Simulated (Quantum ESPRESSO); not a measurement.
Field gradients of Rb₂NaYF₆ from the PAW reconstruction of the field gradient on a scalar-relativistic PBE ground state (a modified build of Quantum ESPRESSO, JTH datasets). The input of pw.x:

```
&CONTROL
  calculation = 'scf'
  prefix = 'x'
  pseudo_dir = './pseudo'
  outdir = './out'
  tprnfor = .true.
/
&SYSTEM
  ibrav = 0
  nat = 10
  ntyp = 4
  ecutwfc = 60
  ecutrho = 240
  occupations = 'fixed'
  nbnd = 44
/
&ELECTRONS
  conv_thr = 1e-11
/
ATOMIC_SPECIES
Rb 85.468 Rb.GGA_PBE-JTH.UPF
Na 22.990 Na.GGA_PBE-JTH.UPF
Y 88.906 Y.GGA_PBE-JTH.UPF
F 18.998 F.GGA_PBE-JTH.UPF
CELL_PARAMETERS angstrom
    0.000000000000     4.558559250000     4.423156500000
    4.558559250000     0.000000000000     4.423156500000
    4.558559250000     4.558559250000     0.000000000000
ATOMIC_POSITIONS crystal
Rb     0.750000000000     0.750000000000     0.750000000000
Rb     0.250000000000     0.250000000000     0.250000000000
Na     0.500000000000     0.500000000000     0.500000000000
Y     -0.000000000000    -0.000000000000     0.000000000000
F      0.760430062600     0.239569937400     0.239569937400
F      0.239569937400     0.760430062600     0.760430062600
F      0.239569937400     0.760430062600     0.239569937400
F      0.760430062600     0.239569937400     0.760430062600
F      0.244555960500     0.244555960500     0.755444039500
F      0.755444039500     0.755444039500     0.244555960500
K_POINTS automatic
5 5 5 0 0 0
```
The cell was made here from a computed Materials Project entry: strained by -2 % along the cube axis and by +1 % across it, atoms relaxed (PBE without dispersion, pw.x of Quantum ESPRESSO, symmetry kept). The parent is Rb2NaYF6 in Fm-3m; whether this form has been observed was not checked. Stability against distortions was not tested. The run has no spin polarisation.

Vzz is the sum of three terms, each taken along its main axis: the smooth valence density, the ions (nucleus and frozen core) with the augmentation charges of all other spheres, and the all-electron minus smooth density in the atom's own sphere. The split hangs on the datasets.  Cores are frozen. Against all-electron runs on small test molecules, this scheme's |Vzz| missed by −6 to +4 % (−29 % in KF) on F. Na, Y had no test against all-electron runs.

| site | smooth valence density | ions and other spheres | own sphere | Vzz (a.u.) |
|---|---|---|---|---|
| Na (atom 3) | -0.052 | 0.047 | [?] | [?] |
| Y (atom 4) | -0.011 | 0.010 | [?] | [?] |
| F1 (atoms 5, 6, 7, 8) | -0.324 | 0.350 | [?] | [?] |
| F2 (atoms 9, 10) | -0.359 | 0.384 | [?] | [?] |

Question: Complete the blanks.

Answer: 
- Na (atom 3), own sphere: -0.064
- Na (atom 3), Vzz (a.u.): -0.069
- Y (atom 4), own sphere: -0.146
- Y (atom 4), Vzz (a.u.): -0.146
- F1 (atoms 5, 6, 7, 8), own sphere: 0.064
- F1 (atoms 5, 6, 7, 8), Vzz (a.u.): 0.091
- F2 (atoms 9, 10), own sphere: 0.040
- F2 (atoms 9, 10), Vzz (a.u.): 0.065
